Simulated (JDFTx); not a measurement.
An input for a modified build of JDFTx (ZrAu2(001), soft-sphere model, water, 1 M NaF; bohr, hartree) and the course of its log:

```
lattice \
  6.7471537444 0.0000000000 0.0000000000 \
  0.0000000000 6.7471537444 0.0000000000 \
  0.0000000000 0.0000000000 44.2195913162
coords-type Lattice
ion Au 0.0000000000 0.0000000000 -0.1578700350 0
ion Au 0.0000000000 0.0000000000 -0.0308252640 0
ion Au 0.5000000000 0.5000000000 0.0308252640 0
ion Au 0.5000000000 0.5000000000 0.1578700350 0
ion Zr 0.5000000000 0.5000000000 -0.0943476500 0
ion Zr 0.0000000000 0.0000000000 0.0943476500 0
ion-species pseudo/au_pbe_v1.upf
ion-species pseudo/zr_pbe_v1.upf
elec-cutoff 20 100
elec-ex-corr gga-PBE
coulomb-interaction Slab 001
coulomb-truncation-embed 0 0 0
kpoint-folding 6 6 1
elec-smearing Fermi 0.01
elec-n-bands 46
target-mu -0.060269
electronic-scf nIterations 100 energyDiffThreshold 1e-07
fluid LinearPCM
pcm-variant SoftSphere
fluid-solvent H2O
fluid-cation Na+ 1
fluid-anion F- 1
fluid-minimize nIterations 400 knormThreshold 1e-12
wavefunction read f2.wfns
elec-initial-eigenvals f2.eigenvals
elec-initial-fillings read f2.fillings
fluid-initial-state f2.fluidState
dump-name f2_u0.$VAR
dump End State Ecomponents EigStats BandEigs Forces ElecDensity IonicPositions Fillings Kpoints Dtot FluidDebug BoundCharge FluidDensity
```

```
[one cycle in 5 is shown, and the last three; fluid-solver lines are left out]
	FillingsUpdate:  mu: -0.060269000  nElectrons: 70.079106
SCF: Cycle:  0   G: -229.511527900513471   dG: +8.486e-02   |Residual|: 7.630e-02   |deigs|: 4.762e-07
	FillingsUpdate:  mu: -0.060269000  nElectrons: 68.659720
SCF: Cycle:  5   G: -229.604096501681255   dG: -7.134e-06   |Residual|: 1.037e-02   |deigs|: 2.179e-04
	FillingsUpdate:  mu: -0.060269000  nElectrons: 68.815674
SCF: Cycle: 10   G: -229.606225318391267   dG: -7.265e-04   |Residual|: 6.415e-03   |deigs|: 9.216e-04
	FillingsUpdate:  mu: -0.060269000  nElectrons: 69.506791
SCF: Cycle: 15   G: -229.611972754087645   dG: +6.771e-04   |Residual|: 8.606e-03   |deigs|: 4.558e-04
	FillingsUpdate:  mu: -0.060269000  nElectrons: 69.459957
SCF: Cycle: 20   G: -229.612306357924695   dG: +1.168e-03   |Residual|: 5.707e-03   |deigs|: 8.305e-04
	FillingsUpdate:  mu: -0.060269000  nElectrons: 69.853788
SCF: Cycle: 25   G: -229.615589122792016   dG: +1.845e-04   |Residual|: 1.139e-02   |deigs|: 1.220e-04
	FillingsUpdate:  mu: -0.060269000  nElectrons: 70.038737
SCF: Cycle: 30   G: -229.617786680617229   dG: -1.276e-02   |Residual|: 1.111e-02   |deigs|: 1.255e-02
	FillingsUpdate:  mu: -0.060269000  nElectrons: 69.610220
SCF: Cycle: 35   G: -229.613231707112504   dG: -3.626e-03   |Residual|: 7.165e-03   |deigs|: 3.319e-03
	FillingsUpdate:  mu: -0.060269000  nElectrons: 69.972495
SCF: Cycle: 40   G: -229.617485986118112   dG: +8.829e-04   |Residual|: 9.753e-03   |deigs|: 9.340e-04
	FillingsUpdate:  mu: -0.060269000  nElectrons: 69.966032
SCF: Cycle: 45   G: -229.616453658004843   dG: -2.367e-03   |Residual|: 1.110e-02   |deigs|: 1.923e-03
	FillingsUpdate:  mu: -0.060269000  nElectrons: 69.860975
SCF: Cycle: 50   G: -229.615544745976592   dG: -4.279e-04   |Residual|: 9.881e-03   |deigs|: 5.530e-04
	FillingsUpdate:  mu: -0.060269000  nElectrons: 69.553564
SCF: Cycle: 55   G: -229.612236245509393   dG: -7.576e-03   |Residual|: 6.900e-03   |deigs|: 8.777e-03
	FillingsUpdate:  mu: -0.060269000  nElectrons: 69.387829
SCF: Cycle: 60   G: -229.610074648954424   dG: +9.675e-03   |Residual|: 7.747e-03   |deigs|: 7.661e-03
	FillingsUpdate:  mu: -0.060269000  nElectrons: 70.160527
SCF: Cycle: 65   G: -229.619395737843661   dG: +4.968e-04   |Residual|: 1.128e-02   |deigs|: 4.324e-04
	FillingsUpdate:  mu: -0.060269000  nElectrons: 69.978036
SCF: Cycle: 70   G: -229.617582145909353   dG: -1.994e-03   |Residual|: 9.999e-03   |deigs|: 1.394e-03
	FillingsUpdate:  mu: -0.060269000  nElectrons: 70.020236
SCF: Cycle: 75   G: -229.617985697386814   dG: -7.472e-04   |Residual|: 1.111e-02   |deigs|: 5.944e-04
	FillingsUpdate:  mu: -0.060269000  nElectrons: 70.007626
SCF: Cycle: 80   G: -229.618143564427015   dG: -4.939e-04   |Residual|: 1.093e-02   |deigs|: 3.456e-04
	FillingsUpdate:  mu: -0.060269000  nElectrons: 70.093018
SCF: Cycle: 85   G: -229.618610382468574   dG: -1.987e-03   |Residual|: 7.446e-03   |deigs|: 1.241e-03
	FillingsUpdate:  mu: -0.060269000  nElectrons: 70.283216
SCF: Cycle: 90   G: -229.620598516210606   dG: -2.127e-03   |Residual|: 6.816e-03   |deigs|: 1.592e-03
	FillingsUpdate:  mu: -0.060269000  nElectrons: 69.816492
SCF: Cycle: 95   G: -229.616927188132479   dG: +5.213e-03   |Residual|: 7.178e-03   |deigs|: 3.481e-03
	FillingsUpdate:  mu: -0.060269000  nElectrons: 70.412023
SCF: Cycle: 97   G: -229.619986731620543   dG: +2.435e-03   |Residual|: 1.030e-02   |deigs|: 2.208e-03
	FillingsUpdate:  mu: -0.060269000  nElectrons: 70.558043
SCF: Cycle: 98   G: -229.619963417115429   dG: +2.331e-05   |Residual|: 1.367e-02   |deigs|: 9.738e-04
	FillingsUpdate:  mu: -0.060269000  nElectrons: 70.034169
SCF: Cycle: 99   G: -229.616318755208937   dG: +3.645e-03   |Residual|: 9.766e-03   |deigs|: 3.745e-03
SCF: None of the convergence criteria satisfied after 100 iterations.
IonicMinimize: Iter:   0  G: -229.616318755208937  |grad|_K:  0.000e+00
IonicMinimize: Converged (|grad|_K<1.000000e-04).
```

This run gave no converged result. The electronic loop ended without meeting its threshold, so the last energy, electron count and forces aren't results.
